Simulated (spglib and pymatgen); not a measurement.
Film: PbO2, Pbcn (No. 60), a = 5.0474 Å, b = 5.9546 Å, c = 5.4931 Å, α = β = γ = 90.00°.

Substrate: TiO2, P4₂/mnm (No. 136), a = b = 4.5998 Å, c = 2.9592 Å, α = β = γ = 90.00°; face (100).

**Question.** Find a small coincidence cell for low-index faces of PbO2 on TiO2 (100), and its misfit.

**Answer.** One answer among several that fit: lattice matching after Zur and McGill, cells up to 250 Å², about 3 % in length and 1 % in angle, strain as put on the film; geometry alone, chemistry at the interface ignored.

```tsv
film face	film meshes	substrate meshes	area (Å²)	side 1 (Å)	side 2 (Å)	angle (°)	strain 1 (%)	strain 2 (%)
(100)	3	7	95.3	5.47	17.42	89.1	-0.4	-2.5
(010)	6	12	163.3	7.50	21.88	84.9	+0.5	-2.2
(001)	6	13	177.0	12.78	15.02	67.2	-1.2	-0.8
(110)	none	–	–	–	–	–	–	–
```

TiO2: Structure: Materials Project mp-2657, relaxed with DFT.

Structure: Materials Project mp-20633, relaxed with DFT. (spglib and pymatgen; tolerance 0.01 Å.)
